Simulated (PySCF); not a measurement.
C4H5ClSi, SMILES C=CC#C[SiH2]Cl.

Geometry: B3LYP-D3(BJ)/def2-SVP. The structure was generated by enumeration, and PubChem lists no compound with its InChIKey, so it may never have been made.

Two levels are set side by side: TDDFT-PBE/def2-SVPD (PySCF) and TDDFT-PBE0/def2-SVPD (PySCF). Vertical, same geometry. The lowest singlet is HOMO−1→LUMO 69 %, HOMO→LUMO+1 31 % with PBE and HOMO−1→LUMO 59 %, HOMO→LUMO+1 37 % with the other functional; states are paired by order. Differences are taken from unrounded values.

```json
[
 {"quantity": "lowest singlet excitation (eV)", "TDDFT-PBE0": "4.99"},
 {"quantity": "lowest triplet excitation (TDA) (eV)", "TDDFT-PBE0": "3.18"},
 {"quantity": "first bright state (f over 0.05) (eV)", "TDDFT-PBE0": "5.19"},
 {"quantity": "its oscillator strength", "TDDFT-PBE0": "0.27"}
]
```

Question: What does TDDFT-PBE give, and how far is it from TDDFT-PBE0? (Estimate from the structure and the level; the computed values follow.)

Answer: 
```csv
quantity,TDDFT-PBE,TDDFT-PBE minus TDDFT-PBE0
lowest singlet excitation (eV),4.66,-0.33
lowest triplet excitation (TDA) (eV),3.21,0.03
first bright state (f over 0.05) (eV),4.90,-0.29
its oscillator strength,0.22,-0.05
```

Functionals without exact exchange tend to place singlet excitations lower, as here. Differences between two approximate levels are no errors against the true value.

Rough cost on one machine, each run with all the roots and properties that it gave: TDDFT-PBE0 against TDDFT-PBE about 4 times.
